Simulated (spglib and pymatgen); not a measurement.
```cif
data_F18Mg3Rh3
_chemical_formula_sum 'Mg3 Rh3 F18'
_space_group_name_H-M_alt 'R-3 :H'
_space_group_IT_number 148
_space_group_name_Hall '-R 3'
_cell_length_a 4.97884
_cell_length_b 4.97884
_cell_length_c 13.56127
_cell_angle_alpha 90.000
_cell_angle_beta 90.000
_cell_angle_gamma 120.000
loop_
_atom_site_label
_atom_site_type_symbol
_atom_site_symmetry_multiplicity
_atom_site_Wyckoff_symbol
_atom_site_fract_x
_atom_site_fract_y
_atom_site_fract_z
_atom_site_occupancy
Mg1 Mg 3 b 0.00000 0.00000 0.50000 1
Rh1 Rh 3 a 0.00000 0.00000 0.00000 1
F1 F 18 f 0.02604 0.32475 0.08261 1
```

**Question.** Can this crystal be polar, piezoelectric or chiral, and how many independent tensor components has it?

**Answer.** 
```
Quantity                                                                                                             Result
------------------------  -------------------------------------------------------------------------------------------------
Point group                                                                                                              -3
Centre of inversion                                                                                                     yes
Chiral (Sohncke) group                                                                                                   no
Spontaneous polarisation                                                                                          forbidden
Dielectric tensor                                                                     2 independent; non-zero ε11, ε22, ε33
Piezoelectric tensor                                                                                               all zero
Elastic tensor            7 independent; non-zero C11, C12, C13, C14, C15, C22, C23, C24, C25, C33, C44, C46, C55, C56, C66
```

(Cartesian frame: a along x, b in the xy plane; Voigt indices.)

The structure is the DFT-relaxed one (GGA, GGA+U or r2SCAN) of Materials Project entry mp-9927. By spglib and pymatgen, symprec 0.01 Å.
